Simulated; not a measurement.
Input (B3LYP/def2-SVP):

Input for the program:
```yaml
crystal:
  periodic: [false, false, false]
  atoms:
    - {symbol: Eu, position_ang: [0.00000000, 0.00000000, 0.00000000]}
basis:
  gaussian:
    orbitals: def2-SVP
hamiltonian:
  xc: {name: B3LYP}
magnetization: {spin_polarized: true, initial_magnetization: 7}
scf: {lower_state_search: full}
```

Output:

```
Functional definition: B3LYP
basis functions trapped inside cores are left out: 1
integrals: 0.02 GiB planned
566 factors; integrals over basis functions are off by at most 1.2e-4 eV
mean field: 0.32 GiB planned
mean field evaluation 1: about -19331.4963 eV, gradient 3.1e1 eV
mean field evaluation 2: about -19331.5040 eV, gradient 3.1e1 eV
mean field evaluation 4: about -19332.4815 eV, gradient 1.9e0 eV
mean field evaluation 8: about -19332.4858 eV, gradient 3.9e-3 eV
mean field evaluation 16: about -19323.3318 eV, gradient 3.2e1 eV
mean field evaluation 32: about -19294.8829 eV, gradient 8.6e1 eV
mean field evaluation 64: about -19332.4823 eV, gradient 5.0e-1 eV
mean field evaluation 96: about -19332.4857 eV, gradient 7.9e-2 eV
mean field evaluation 128: about -19332.4721 eV, gradient 2.3e0 eV
mean field evaluation 160: about -19332.4858 eV, gradient 1.2e-5 eV
mean field -19332.48583869 eV, -710.4557505423 hartree, gradient 1.2e-5 eV, S^2 15.757637; 6 other end points of the search recorded, 0 dependent functions left out
reference -19332.48598044 eV, -710.4557557514 hartree; 21, 14 occupied and 56, 63 virtual orbitals, 566 factors
Total energy: -19332.48598044 eV, -710.4557557514 hartree
```
